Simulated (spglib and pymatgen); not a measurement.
GaCl2 in Pnna

Space group Pnna (No. 52); a = 7.2109 Å, b = 9.5832 Å, c = 9.5771 Å, α = 90.00°, β = 90.00°, γ = 90.00°

| atom | site | symmetry | x | y | z |
|---|---|---|---|---|---|
| Ga | 4c | ..2 | 0.2500 | 0.0000 | 0.1821 |
| Ga | 4d | 2.. | 0.8423 | 0.2500 | 0.2500 |
| Cl | 8e | 1 | 0.1701 | 0.1798 | 0.0542 |
| Cl | 8e | 1 | 0.0063 | 0.5414 | 0.1881 |

Q: Describe the stacking of atomic layers parallel to (010) and the surface mesh of an ideal cut.

A: Surface mesh 7.211 Å × 9.577 Å, angle 90.0°, area 69.06 Å². The stacking repeats (up to a lateral shift) every 9.583 Å. Layers (atoms within 0.1 Å grouped), per mesh:

```json
[
 {"layer": "1", "height (Å)": "0.00", "atoms": "Cl2", "gap to next (Å)": "0.67"},
 {"layer": "2", "height (Å)": "0.67", "atoms": "Ga2", "gap to next (Å)": "0.67"},
 {"layer": "3", "height (Å)": "1.35", "atoms": "Cl2", "gap to next (Å)": "1.33"},
 {"layer": "4", "height (Å)": "2.67", "atoms": "Cl2", "gap to next (Å)": "0.40"},
 {"layer": "5", "height (Å)": "3.07", "atoms": "Ga2", "gap to next (Å)": "0.40"},
 {"layer": "6", "height (Å)": "3.47", "atoms": "Cl2", "gap to next (Å)": "1.33"},
 {"layer": "7", "height (Å)": "4.79", "atoms": "Cl2", "gap to next (Å)": "0.67"},
 {"layer": "8", "height (Å)": "5.46", "atoms": "Ga2", "gap to next (Å)": "0.67"},
 {"layer": "9", "height (Å)": "6.14", "atoms": "Cl2", "gap to next (Å)": "1.33"},
 {"layer": "10", "height (Å)": "7.46", "atoms": "Cl2", "gap to next (Å)": "0.40"},
 {"layer": "11", "height (Å)": "7.86", "atoms": "Ga2", "gap to next (Å)": "0.40"},
 {"layer": "12", "height (Å)": "8.26", "atoms": "Cl2", "gap to next (Å)": "1.33"}
]
```

Coordinates from mp-568848 of the Materials Project (computed, not measured). Worked out with spglib and pymatgen to 0.01 Å.
